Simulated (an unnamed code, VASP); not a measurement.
**Cross-check of MgZn8O9 (Mg0.1Zn0.9O, wurtzite) between VASP and the unnamed code**

Wanted: the spread between two codes on one cell, functional and k mesh. The cell is invented: As first built, before any earlier steps moved the atoms or strained the cell (in the runner's words): 3x3x2 conventional cells of the ZnO type (72 atoms: 36 O, 4 Mg, 32 Zn); Zn/Mg share their sites, the best of 600 random draws by like-pair counts in two shells; start lattice by linear mixing of the end members' cells; atoms moved at random by 0.02 A. It may not be a known or stable phase. Of the first pair: The structure shown is the start of the unnamed-code relaxation below; VASP solves that cell, so the two are compared at the walk's first step.

Calculated with the unnamed code; plane waves, with VASP 6.6.1 beside it; PBE.

**1. Set-up**

The cell holds 72 atoms: 36 O, 4 Mg and 32 Zn. Its edges and angles: a = 9.846 Å, b = 9.842 Å, c = 10.559 Å, α = 90.0°, β = 90.0°, γ = 120.0°. It derives from ZnO (ZnO type, space group 186), repeated 3×3×2. As first built, before any earlier steps moved the atoms or strained the cell (in the runner's words): 3x3x2 conventional cells of the ZnO type (72 atoms: 36 O, 4 Mg, 32 Zn); Zn/Mg share their sites, the best of 600 random draws by like-pair counts in two shells; start lattice by linear mixing of the end members' cells; atoms moved at random by 0.02 A.

**2. The unnamed code: relaxation, PBE**

The unnamed code runs on its default PAW (the set named soft_2) files.

The two programs are compared at the cell with which this relaxation starts, whose forces are those of its first step.

File input.yaml:

```yaml
crystal:
  lattice:
    - [9.84551, 0.00203, -0.00201]
    - [-4.92099, 8.52352, 0.00202]
    - [-0.00213, 0.00125, 10.559]
  atoms:
    - { symbol: O, position: [0.22255, 0.11103, 0.1886] }
    - { symbol: O, position: [0.11132, 0.22216, 0.43934] }
    - { symbol: O, position: [0.22221, 0.11083, 0.68906] }
    - { symbol: O, position: [0.11125, 0.22244, 0.93909] }
    - { symbol: O, position: [0.22214, 0.44412, 0.19047] }
    - { symbol: O, position: [0.11174, 0.55477, 0.4398] }
    - { symbol: O, position: [0.22242, 0.44453, 0.68702] }
    - { symbol: O, position: [0.11141, 0.55546, 0.93907] }
    - { symbol: O, position: [0.22278, 0.77772, 0.18916] }
    - { symbol: O, position: [0.11086, 0.88832, 0.43916] }
    - { symbol: O, position: [0.22346, 0.77826, 0.68973] }
    - { symbol: O, position: [0.11094, 0.88844, 0.93919] }
    - { symbol: O, position: [0.55555, 0.11087, 0.1892] }
    - { symbol: O, position: [0.44464, 0.22261, 0.43885] }
    - { symbol: O, position: [0.5549, 0.10983, 0.68955] }
    - { symbol: O, position: [0.44468, 0.22219, 0.93878] }
    - { symbol: O, position: [0.55558, 0.44444, 0.18879] }
    - { symbol: O, position: [0.44351, 0.55619, 0.44048] }
    - { symbol: O, position: [0.5557, 0.44518, 0.68887] }
    - { symbol: O, position: [0.44433, 0.55607, 0.9392] }
    - { symbol: O, position: [0.55554, 0.77791, 0.19104] }
    - { symbol: O, position: [0.44526, 0.88834, 0.44109] }
    - { symbol: O, position: [0.55474, 0.77868, 0.68697] }
    - { symbol: O, position: [0.44468, 0.88869, 0.93766] }
    - { symbol: O, position: [0.88884, 0.11084, 0.18866] }
    - { symbol: O, position: [0.778, 0.22172, 0.4391] }
    - { symbol: O, position: [0.88867, 0.11047, 0.68911] }
    - { symbol: O, position: [0.77757, 0.22197, 0.93873] }
    - { symbol: O, position: [0.88891, 0.44416, 0.18887] }
    - { symbol: O, position: [0.7784, 0.55679, 0.4394] }
    - { symbol: O, position: [0.88898, 0.44467, 0.68878] }
    - { symbol: O, position: [0.77794, 0.55578, 0.93909] }
    - { symbol: O, position: [0.8893, 0.77767, 0.19035] }
    - { symbol: O, position: [0.77776, 0.88686, 0.4401] }
    - { symbol: O, position: [0.88883, 0.77776, 0.68677] }
    - { symbol: O, position: [0.77718, 0.88813, 0.93924] }
    - { symbol: Mg, position: [0.22186, 0.44301, 0.4981] }
    - { symbol: Mg, position: [0.44472, 0.88864, 0.74901] }
    - { symbol: Mg, position: [0.557, 0.77789, 0.49791] }
    - { symbol: Mg, position: [0.89042, 0.77827, 0.49792] }
    - { symbol: Zn, position: [0.11058, 0.2208, 0.2494] }
    - { symbol: Zn, position: [0.22239, 0.11104, 0.99843] }
    - { symbol: Zn, position: [0.11149, 0.22299, 0.74904] }
    - { symbol: Zn, position: [0.22224, 0.11029, 0.49869] }
    - { symbol: Zn, position: [0.11061, 0.55578, 0.24988] }
    - { symbol: Zn, position: [0.22233, 0.44437, 6.0e-05] }
    - { symbol: Zn, position: [0.11135, 0.5553, 0.74872] }
    - { symbol: Zn, position: [0.11251, 0.88933, 0.24927] }
    - { symbol: Zn, position: [0.22321, 0.77799, 0.99923] }
    - { symbol: Zn, position: [0.10992, 0.88758, 0.74898] }
    - { symbol: Zn, position: [0.22185, 0.77777, 0.4992] }
    - { symbol: Zn, position: [0.44459, 0.22225, 0.24879] }
    - { symbol: Zn, position: [0.55525, 0.11025, 0.9992] }
    - { symbol: Zn, position: [0.44527, 0.22285, 0.74838] }
    - { symbol: Zn, position: [0.55558, 0.11177, 0.49956] }
    - { symbol: Zn, position: [0.44473, 0.55486, 0.25067] }
    - { symbol: Zn, position: [0.55549, 0.44458, 0.9986] }
    - { symbol: Zn, position: [0.44458, 0.55693, 0.74887] }
    - { symbol: Zn, position: [0.55572, 0.44511, 0.49819] }
    - { symbol: Zn, position: [0.4441, 0.88946, 0.25097] }
    - { symbol: Zn, position: [0.55512, 0.77812, 0.00085] }
    - { symbol: Zn, position: [0.77788, 0.22196, 0.24905] }
    - { symbol: Zn, position: [0.88879, 0.11081, 0.99846] }
    - { symbol: Zn, position: [0.7775, 0.22238, 0.74827] }
    - { symbol: Zn, position: [0.88881, 0.10924, 0.49844] }
    - { symbol: Zn, position: [0.77733, 0.55438, 0.24944] }
    - { symbol: Zn, position: [0.88903, 0.44428, 0.99869] }
    - { symbol: Zn, position: [0.77825, 0.55647, 0.74911] }
    - { symbol: Zn, position: [0.88859, 0.44451, 0.49832] }
    - { symbol: Zn, position: [0.77857, 0.88961, 0.25032] }
    - { symbol: Zn, position: [0.88898, 0.77778, 4.0e-05] }
    - { symbol: Zn, position: [0.77634, 0.88682, 0.74899] }
kpoints:
  mp_grid: { grid: [2, 2, 2] }
hamiltonian:
  xc: pbe
scf:
  occupations: { method: fixed }
output:
  forces: true
  stress: true
relax:
  f_tol: 0.02
  max_steps: 25
  cell: { stress_tol: 0.1 }
basis:
  ecutwfc: "350 eV"
```

Started as:

```console
$ dft run input.yaml --threads 32 --pin off --max-ram 143360MiB --backend cuda --events-out ev --progress --plain --runs-dir out
```

Numbers of over 12 decimals in the logs are rounded to 6 here.

The log of the run:

```text
Warning: basis.ecutwfc = 350 eV is below the records' recommended 420 eV, and the density's cutoff is lower with it unless basis.ecutrho_ratio is high enough to keep the records' density cutoff: compare with a run at a higher cutoff
The last accepted step is kept in <dir> (removed where the run ends without a failure and the disk answers)
Engine: dft, aarch64-unknown-linux-gnu
Pseudopotentials: kind: paw
Pseudopotential: O, paw, valence charge 6, recommended cutoff 420 eV (normal), O.paw
Pseudopotential: Mg, paw, valence charge 10, recommended cutoff 420 eV (normal), Mg.paw
Pseudopotential: Zn, paw, valence charge 12, recommended cutoff 420 eV (normal), Zn.paw
Functional definition: PBE
  parameter kappa = 0.804
  parameter beta = 0.066725
  exchange = pbe_x(kappa = kappa, mu = beta*pi^2/3)
  correlation = pbe_c(beta = beta)
device memory: the entry about to start is reckoned to put 20.1 GiB on a device that reports 182.5 GiB free
GPU FFT provider: cuFFT
GPU libraries: cuBLAS 13.8.1, cuFFT 12.4.0, cuSOLVER 12.3.2
GPU matrix products: emulated (plane waves: as basis.precision tells), large ones in fixed point in workspaces of 1.00 GiB
Crystal: 72 atoms, lattice volume = 886.200 Å³
Basis set: ecut = 350 eV, 13101 PW (Γ), exchange–correlation on 128×128×144 points (8 copies of the dense FFT grid, shifted against one another)
Bands: 392, of which v1, the nominal top of the filled ones, is band 320 counted from 1 (319 counted from 0)
Symmetry: 1 space group operations
Space group: P1 (ITA 1), of the structure as read, at distance tolerance 9.6e-5 Å
k-points: 8
Non-local potential: O, projectors of the file, l = 0: 2, l = 1: 2, l = 2: 1
Non-local potential: Mg, projectors of the file, l = 0: 3, l = 1: 2, l = 2: 1
Non-local potential: Zn, projectors of the file, l = 0: 2, l = 1: 2, l = 2: 3, l = 3: 1
PAW form: soft (Blöchl's): semilocal exchange-correlation on the pseudo side does not see the compensation charge
PAW one-centre angular grid: O, 110 points (default); XC on 64 Gauss nodes
PAW one-centre angular grid: Mg, 110 points (default); XC on 64 Gauss nodes
PAW one-centre angular grid: Zn, 590 points (default); XC on 64 Gauss nodes
Initial density: superposition of atomic densities (neutral atoms: chi_scale 0, normalization atom), corrected by the library's trained network
Initial wavefunctions: pseudopotential atomic-orbital guess
GPU buffer pool allocated for 294912 grid points (all kernels)
GPU transforms: local potential and band sums: pruned to the plane-wave sphere, on 64×64×72
Functional: x = pbe(κ = 0.804, μ = 0.219515), c = pbe(β = 0.066725)
SCF iter   1: F=—  HF=-134351.505748 eV  |F-HF|=—  |Δ(HF+E_count)|=         —  Δρ=5.30e-3  dr2=6.22e-2  ethr=1.77e-3  ⟨swp⟩=5.0  Hψ=10634  notcnv=0  defer=554
preconditioner: auto → Resta (q_TF=auto, 2.584 Å⁻¹)  ε∞=7.0  [insulator: Δε(μ)=0.957 eV  Ē_g=12.553 eV  n_scr=242 (ndim 8)  ℏωp=30.8 eV  f_vac=0.042  ε∞_Penn≈7.0]
SCF iter   2: F=—  HF=-134351.526054 eV  |F-HF|=—  |Δ(HF+E_count)|=   2.03e-2  Δρ=2.31e-3  dr2=1.23e-2  ethr=9.72e-6  ⟨swp⟩=2.0  Hψ=5864  notcnv=0  defer=560
SCF iter   3: F=—  HF=-134351.538975 eV  |F-HF|=—  |Δ(HF+E_count)|=   1.29e-2  Δρ=1.10e-3  dr2=2.97e-3  ethr=1.92e-6  ⟨swp⟩=2.8  Hψ=4597  notcnv=0  defer=560
SCF iter   4: F=—  HF=-134351.543694 eV  |F-HF|=—  |Δ(HF+E_count)|=   4.72e-3  Δρ=2.12e-4  dr2=2.83e-4  ethr=4.65e-7  ⟨swp⟩=2.0  Hψ=4821  notcnv=0  defer=560
SCF iter   5: F=—  HF=-134351.540850 eV  |F-HF|=—  |Δ(HF+E_count)|=   2.84e-3  Δρ=5.86e-5  dr2=8.93e-5  ethr=4.42e-8  ⟨swp⟩=2.0  Hψ=4769  notcnv=0  defer=515
SCF iter   6: F=—  HF=-134351.544525 eV  |F-HF|=—  |Δ(HF+E_count)|=   3.67e-3  Δρ=3.03e-5  dr2=1.12e-5  ethr=1.39e-8  ⟨swp⟩=2.1  Hψ=5209  notcnv=0  defer=517
SCF iter   7: F=—  HF=-134351.544523 eV  |F-HF|=—  |Δ(HF+E_count)|=   1.90e-6  Δρ=1.19e-5  dr2=1.26e-6  ethr=1.75e-9  ⟨swp⟩=2.0  Hψ=4991  notcnv=0  defer=517
SCF iter   8: F=—  HF=-134351.544523 eV  |F-HF|=—  |Δ(HF+E_count)|=   2.64e-7  Δρ=3.64e-6  dr2=1.45e-7  ethr=1.96e-10  ⟨swp⟩=2.0  Hψ=5018  notcnv=0  defer=517
SCF iter   9: F=-134351.544523 eV  HF=-134351.544524 eV  |F-HF|=4.01e-8  |Δ(HF+E_count)|=   1.16e-7  Δρ=2.84e-6  dr2=6.03e-8  ethr=1.56e-11  ⟨swp⟩=4.0  Hψ=8951  notcnv=0
SCF 1 converged in 9 iterations: F = -134351.544523 eV  dr2 = 6.03e-8
  greatest PAW one-centre occupation: 1.000 electrons in one spin orbital (limit 2), on the Mg atom at site 38 (counted from 0), in its partial waves of l = 0
relax step   1: F+E_penalty+E_count = -134351.54452350 eV  Δ(F+E_penalty+E_count) = +0.000e0 eV  max|allowed force component| = 2.498e-2 eV/Å  Δτ_max = 0.0000 Å  P = -0.349 GPa  Ω = 886.200 Å³  (9 SCF iters, dr2 threshold 1.00e-7 eV, accepted)
[...]
relax step   3: F+E_penalty+E_count = -134351.60904622 eV  Δ(F+E_penalty+E_count) = -2.011e-2 eV  max|allowed force component| = 4.012e-3 eV/Å  Δτ_max = 0.0008 Å  P = +0.005 GPa  Ω = 884.340 Å³  energy of the carried Pulay correction = +6.223e-2 eV  (6 SCF iters, dr2 threshold 3.29e-8 eV, accepted)
[...]
relax step   4: F+E_penalty+E_count = -134351.53935350 eV  Δ(F+E_penalty+E_count) = +6.969e-2 eV  max|allowed force component| = 4.258e-3 eV/Å  Δτ_max = 0.0000 Å  P = -0.076 GPa  Ω = 884.340 Å³  stress off target by 8.46e-2 GPa  SCF on the basis re-selected at this cell (its energy is not comparable with the rows above)  (5 SCF iters)
basis re-selected at this cell: Δ(F+E_penalty+E_count) = +6.969e-2 eV, ΔP = -0.081 GPa vs the last step (what re-selecting the basis moved, of the pressure what is left beyond the Pulay correction that the steps carried, after the strain that the cell walked since its last selection, with what the two solves' SCF thresholds leave and, on support functions, any second-order correction that the steps lacked; it is no m [...]
SCF converged after 5 iterations
Free energy (F): -134351.539354 eV
Harris-Foulkes:  -134351.539354 eV  (|F-HF|=2.39e-9)
Internal energy: -134351.539354 eV  (E = F + TS)
E sigma→0 (E₀):  -134351.539354 eV
Fermi energy:    6.570031 eV
--- Per-component energies (eV) ---
  E_band       = -536.327374
  E_kinetic    = 10817.038782
  E_local      = -72492.874460  (includes V_loc(G=0)·N_el)
  E_nonlocal   = 21898.287278
  E_hartree    = 29363.148949
  E_xc         = -7137.637931
  E_vxc        = -5172.726180  (∫ρ·V_xc dr)
  E_paw        = -65477.635478  (= ΣΔE_a)
  E_vpaw       = -14312.584216  (= ΣTr[D̂ρ^β])
  E_aug_tail   = 0.236584  (compensation charges beyond the density's cutoff)
  E_ewald      = -51322.103078
  E_smearing   = -0.000000  (= −TS)
  E_closure    = -0.000000  (closes the sum)
  Σ components = -134351.539354   (vs F -134351.539354, Δ=0.00e0)
--- Forces (eV/Å), atoms counted from 1 ---
  atom   1  O      0.00013602     0.00013460    -0.00102757
  atom   2  O      0.00039041    -0.00425774    -0.00120616
  atom   3  O     -0.00024532    -0.00009603     0.00000804
  atom   4  O      0.00005674    -0.00044373    -0.00055912
  atom   5  O     -0.00077419     0.00005162     0.00003485
  atom   6  O     -0.00304748     0.00150374    -0.00116751
  atom   7  O      0.00000553    -0.00025750     0.00346591
  atom   8  O      0.00049726     0.00063020    -0.00054870
  atom   9  O      0.00032662    -0.00056695    -0.00009736
  atom  10  O      0.00396106     0.00233424    -0.00143891
  atom  11  O     -0.00342678    -0.00255067    -0.00211940
  atom  12  O      0.00068772     0.00023571    -0.00062985
  atom  13  O      0.00008661     0.00031461    -0.00000342
  atom  14  O      0.00012602     0.00038124     0.00010710
  atom  15  O     -0.00046664     0.00361572    -0.00147899
  atom  16  O      0.00051532    -0.00011416    -0.00054033
  atom  17  O     -0.00022702    -0.00001451    -0.00108041
  atom  18  O      0.00368843    -0.00202727    -0.00224064
  atom  19  O     -0.00032781     0.00045179    -0.00002124
  atom  20  O      0.00020449    -0.00001476     0.00033437
  atom  21  O     -0.00008186     0.00006833     0.00052290
  atom  22  O     -0.00294209     0.00144594    -0.00030292
  atom  23  O      0.00303374    -0.00247953     0.00189098
  atom  24  O      0.00037173    -0.00039184     0.00422196
[...]
atom  65  Zn    -0.00004591    -0.00070706     0.00010268
  atom  66  Zn     0.00013275     0.00048281     0.00060558
  atom  67  Zn    -0.00065178    -0.00047718     0.00097876
  atom  68  Zn     0.00031231    -0.00079145    -0.00010143
  atom  69  Zn    -0.00006272     0.00050884     0.00018765
  atom  70  Zn    -0.00028967    -0.00049909     0.00076511
  atom  71  Zn    -0.00044952    -0.00061636    -0.00044901
  atom  72  Zn     0.00036288    -0.00035972    -0.00092724
  max |Σ_I F_I| component: 4.96e-5 eV/Å
--- Stress (GPa, compression-positive) ---
       -0.082821       0.000160       0.003868
        0.000160      -0.083134      -0.004340
        0.003868      -0.004341      -0.060633
  P = ⅓ Tr σ = -0.0755 GPa (-0.755 kbar)
--- Band table (eV; the first three rows and the last of 8) ---
--- Relaxed structure (3 steps of the walk, 3 accepted, 1 SCFs on fresh bases) ---
  F+E_penalty+E_count = -134351.53935350 eV   max|allowed force component| = 4.258e-3 eV/Å   (the final SCF, on the basis selected at the relaxed cell)
  cell:  # Å, volume = 884.3396 Å³
    - [9.838226, 0.00207988, -0.00249563]
    - [-4.917305, 8.517259, 0.00279377]
    - [-0.00265074, 0.00190765, 10.552356]
  atoms:
    [... one line an atom ...]
```

Run time: 3.6 s. Hardware: 1 × NVIDIA GB200 with 32 threads of Arm Neoverse V2, shared host; peak memory 1.5 GiB.

The column dr2 measures how far the density is from self-consistency, as an energy; F and HF (Harris–Foulkes) agree once it is small.

(Part 1 of 2 ends here.)

[Lines on the potential files, build, host, timing and source positions are cut from VASP's logs without a mark.]

[Logs are printed without paths, hosts, clocks, repeated set-up lines and the standing remarks that a program may print on its own settings, such as how far it seeks lower states.]

[Hosts, paths, dates, database ids (printed as entryN), source tags and the programs' standing remarks are cut or masked in the printed files.]

[VASP runs that did not converge can be left out without a line of their own.]
